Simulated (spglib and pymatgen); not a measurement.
# PrTlCd in P6₃/mmc

Space group P6₃/mmc (No. 194); a = 4.9643 Å, b = 4.9643 Å, c = 7.7111 Å, α = 90.00°, β = 90.00°, γ = 120.00°

| atom | site | symmetry | x | y | z |
|---|---|---|---|---|---|
| Pr | 2a | -3m. | 0.0000 | 0.0000 | 0.0000 |
| Tl | 2d | -6m2 | 0.6667 | 0.3333 | 0.2500 |
| Cd | 2c | -6m2 | 0.3333 | 0.6667 | 0.2500 |

### Question
Expand the sites to the full conventional cell.

### Answer
6 atoms, in fractional coordinates:

```json
[
 {"atom": "Pr", "x": "0.0000", "y": "0.0000", "z": "0.0000"},
 {"atom": "Pr", "x": "0.0000", "y": "0.0000", "z": "0.5000"},
 {"atom": "Tl", "x": "0.3333", "y": "0.6667", "z": "0.7500"},
 {"atom": "Tl", "x": "0.6667", "y": "0.3333", "z": "0.2500"},
 {"atom": "Cd", "x": "0.3333", "y": "0.6667", "z": "0.2500"},
 {"atom": "Cd", "x": "0.6667", "y": "0.3333", "z": "0.7500"}
]
```

Coordinates from mp-1018942 of the Materials Project (computed, not measured). (spglib and pymatgen; tolerance 0.01 Å.)
